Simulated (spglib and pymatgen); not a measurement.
Given:

```cif
data_Co2Cr2O8
_chemical_formula_sum 'Cr2 Co2 O8'
_space_group_name_H-M_alt 'P 1'
_space_group_IT_number 1
_cell_length_a 4.82282
_cell_length_b 4.82282
_cell_length_c 5.86854
_cell_angle_alpha 90.000
_cell_angle_beta 90.000
_cell_angle_gamma 111.420
loop_
_space_group_symop_operation_xyz
  'x, y, z'
loop_
_atom_site_label
_atom_site_type_symbol
_atom_site_fract_x
_atom_site_fract_y
_atom_site_fract_z
_atom_site_occupancy
Cr1 Cr 0.35898 0.64102 0.25000 1
Cr2 Cr 0.64102 0.35898 0.75000 1
Co1 Co 0.00000 0.00000 0.50000 1
Co2 Co 0.00000 0.00000 0.00000 1
O1 O 0.23580 0.76420 0.02613 1
O2 O 0.76420 0.23580 0.97387 1
O3 O 0.76420 0.23580 0.52613 1
O4 O 0.23580 0.76420 0.47387 1
O5 O 0.78519 0.74657 0.75000 1
O6 O 0.21481 0.25343 0.25000 1
O7 O 0.74657 0.78519 0.25000 1
O8 O 0.25343 0.21481 0.75000 1
```

**Question.** Find the space group, the conventional cell and the occupied Wyckoff positions.

**Answer.** Orthorhombic, point group mmm, Pearson symbol oS24; the primitive cell holds 12 atoms. Sites, in one of the equivalent choices of origin:

Space group Cmcm (No. 63); a = 5.434 Å, b = 7.969 Å, c = 5.869 Å, α = β = γ = 90.00°

| atom | site | symmetry | x | y | z |
|---|---|---|---|---|---|
| Cr | 4c | m2m | 0.0000 | 0.6410 | 0.2500 |
| Co | 4a | 2/m.. | 0.0000 | 0.0000 | 0.0000 |
| O | 8f | m.. | 0.0000 | 0.2358 | 0.5261 |
| O | 8g | ..m | 0.2341 | 0.0193 | 0.2500 |

The structure is the DFT-relaxed one (GGA, GGA+U or r2SCAN) of Materials Project entry mp-18788. By spglib and pymatgen, symprec 0.01 Å.
